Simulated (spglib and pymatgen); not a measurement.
Simulated powder pattern, Cu Kα1, λ = 1.54056 Å (kinematic, ideal powder, no thermal factors, no anomalous dispersion; the 14 strongest lines at most, above 1 %, up to 2θ = 90°):

| 2θ (°) | I/Imax (%) |
|---|---|
| 22.39 | 20 |
| 25.17 | 41 |
| 26.71 | 33 |
| 27.43 | 44 |
| 30.26 | 43 |
| 30.84 | 52 |
| 32.87 | 18 |
| 33.10 | 100 |
| 33.60 | 39 |
| 38.39 | 34 |
| 42.19 | 38 |
| 44.55 | 19 |
| 46.95 | 16 |
| 52.80 | 18 |

Q: Pick the candidate that matches the pattern.
A) La2InSi2, Pbam (No. 55), a = 7.7172 Å, b = 14.9365 Å, c = 4.4388 Å, α = β = γ = 90.00°
B) La4Si4I3, C2/m (No. 12), a = 24.6384 Å, b = 4.2799 Å, c = 12.6379 Å, α = γ = 90.00°, β = 97.68°
C) La3CI5, P-1 (No. 2), a = 8.0889 Å, b = 9.7975 Å, c = 9.8918 Å, α = 107.36°, β = 97.40°, γ = 105.13°
D) Ce3SiI3, I4₁32 (No. 214), a = b = c = 12.3979 Å, α = β = γ = 90.00°

A: B, La4Si4I3, C2/m (No. 12), a = 24.6384 Å, b = 4.2799 Å, c = 12.6379 Å, α = γ = 90.00°, β = 97.68°

Other candidates: La2InSi2, DFT-relaxed, Materials Project mp-1105259; La3CI5, DFT-relaxed, Materials Project mp-568591; Ce3SiI3, DFT-relaxed, Materials Project mp-1214037.

Coordinates from mp-582175 of the Materials Project (computed, not measured). By spglib and pymatgen, symprec 0.01 Å.
